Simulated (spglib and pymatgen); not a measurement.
HfPt₃ in Pm-3m

Space group Pm-3m (No. 221); a = b = c = 4.002 Å, α = β = γ = 90.00°

| atom | site | symmetry | x | y | z |
|---|---|---|---|---|---|
| Hf | 1a | m-3m | 0.0000 | 0.0000 | 0.0000 |
| Pt | 3c | 4/mm.m | 0.0000 | 0.5000 | 0.5000 |

In a 2×2×2 supercell of the conventional cell, repeated periodically, the Hf atom at (0.0000, 0.0000, 0.0000) of the first cell is replaced by Sc; no atom relaxes.

Give the symmetry of the changed crystal and its independent sites.

Cubic, point group m-3m (order 48, from 48), Pearson symbol cP32. Sites in one of the equivalent settings:

Space group Pm-3m (No. 221); a = b = c = 8.0049 Å, α = β = γ = 90.00°

```json
[
 {"atom": "Sc", "site": "1a", "symmetry": "m-3m", "x": "0.0000", "y": "0.0000", "z": "0.0000"},
 {"atom": "Hf", "site": "3d", "symmetry": "4/mm.m", "x": "0.0000", "y": "0.0000", "z": "0.5000"},
 {"atom": "Hf", "site": "3c", "symmetry": "4/mm.m", "x": "0.0000", "y": "0.5000", "z": "0.5000"},
 {"atom": "Hf", "site": "1b", "symmetry": "m-3m", "x": "0.5000", "y": "0.5000", "z": "0.5000"},
 {"atom": "Pt", "site": "12i", "symmetry": "m.m2", "x": "0.0000", "y": "0.2500", "z": "0.2500"},
 {"atom": "Pt", "site": "12j", "symmetry": "m.m2", "x": "0.2500", "y": "0.2500", "z": "0.5000"}
]
```

Structure: Materials Project mp-1018054, relaxed with DFT. By spglib and pymatgen, symprec 0.01 Å.
